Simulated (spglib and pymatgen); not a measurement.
```cif
data_Ca4Cr4O12
_chemical_formula_sum 'Ca4 Cr4 O12'
_space_group_name_H-M_alt 'Pnma'
_space_group_IT_number 62
_space_group_name_Hall '-P 2ac 2n'
_cell_length_a 5.47226
_cell_length_b 7.54876
_cell_length_c 5.33343
_cell_angle_alpha 90.000
_cell_angle_beta 90.000
_cell_angle_gamma 90.000
loop_
_space_group_symop_operation_xyz
  'x, y, z'
  '-x, -y, -z'
  '-x+1/2, -y, z+1/2'
  'x+1/2, y, -z+1/2'
  'x+1/2, -y+1/2, -z+1/2'
  '-x+1/2, y+1/2, z+1/2'
  '-x, y+1/2, -z'
  'x, -y+1/2, z'
loop_
_atom_site_label
_atom_site_type_symbol
_atom_site_symmetry_multiplicity
_atom_site_Wyckoff_symbol
_atom_site_fract_x
_atom_site_fract_y
_atom_site_fract_z
_atom_site_occupancy
Ca1 Ca 4 c 0.04496 0.25000 0.00786 1
Cr1 Cr 4 b 0.00000 0.00000 0.50000 1
O1 O 4 c 0.02137 0.75000 0.42286 1
O2 O 8 d 0.29706 0.03993 0.28770 1
```

**Question.** Compute the powder pattern for neutron radiation (λ = 1.5401 Å).

**Answer.** Simulated powder pattern, neutron, λ = 1.5401 Å (kinematic, ideal powder, no thermal factors, coherent scattering alone; the 30 strongest lines at most, above 1 %, up to 2θ = 90°):

```csv
2θ (°),d (Å),I/Imax (%),hkl
36.88,2.434,12,(201)
37.47,2.397,13,(102)
38.82,2.317,17,(211)
39.39,2.285,23,(112)
39.56,2.276,38,(031)
40.68,2.215,73,(220)
41.41,2.178,61,(022)
44.22,2.046,25,(221)
47.56,1.910,100,(202)
48.16,1.887,54,(040)
53.00,1.726,12,(301)
54.47,1.683,15,(311)
59.87,1.543,32,(123)
68.51,1.368,17,(400)
70.01,1.342,70,(242)
70.55,1.333,12,(004)
71.06,1.325,21,(401)
73.17,1.292,16,(332)
73.76,1.283,35,(251)
73.80,1.283,27,(233)
74.14,1.278,12,(152)
76.03,1.250,15,(421)
77.87,1.225,18,(124)
81.11,1.184,13,(252)
83.91,1.152,16,(134)
84.00,1.151,22,(053)
85.32,1.136,12,(351)
86.28,1.126,16,(153)
88.09,1.108,19,(440)
89.30,1.096,19,(432)
```

The structure is the DFT-relaxed one (GGA, GGA+U or r2SCAN) of Materials Project entry mp-20772. By spglib and pymatgen, symprec 0.01 Å.
